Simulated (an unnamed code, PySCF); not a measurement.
Species: BeF (charge 0, doublet). SMILES: [Be][F]
Structure (B3LYP-D3(BJ)/def2-TZVP (unnamed code) minimum search):
```xyz
2

Be     0.0000     0.0000    -0.9505
F      0.0000     0.0000     0.4225
```
Charge 0, spin multiplicity 2.

Wanted: vertical ionisation energy (to the singlet state of charge +1; each state is the SCF solution reached for its spin), in eV. Conventions: valence correlation only, UHF/UKS for unpaired electrons, spin-orbit terms neglected. Non-relativistic. CBS marks a two-point X^-3 extrapolation of the correlation energy; Hartree-Fock from the larger set. The bracket is a focal-point correction in the basis named.

| level | program | vertical ionisation energy (eV) |
|---|---|---|
| HF/def2-TZVPPD | unnamed code | 9.04 |
| r2SCAN/def2-TZVPD | unnamed code | 9.20 |
| MP2/def2-SVPD | unnamed code | 8.98 |
| MP2/def2-QZVPPD | unnamed code | 8.99 |
| SCS-MP2/def2-SVPD | unnamed code | 8.97 |
| CCSD(T)/def2-TZVPPD | unnamed code | 9.07 |
| CCSD(T)/def2-QZVPPD | unnamed code | 9.04 |
| RI-MP2/CBS(def2-TZVPPD,def2-QZVPPD)+[CCSD(T)-MP2]/def2-TZVPPD | unnamed code | 9.05 |
| RI-MP2/CBS(def2-TZVPPD,def2-QZVPPD)+[CCSD(T)-MP2]/def2-QZVPPD | unnamed code | 9.05 |
| CCSD(T)/CBS(def2-TZVPPD,def2-QZVPPD) | unnamed code | 9.05 |

For comparison, minus the highest occupied orbital energy (PySCF): 9.27 eV at HF/def2-TZVPD, 5.50 eV at BP86/def2-TZVPD, 7.19 eV at M06-2X/def2-TZVPD.
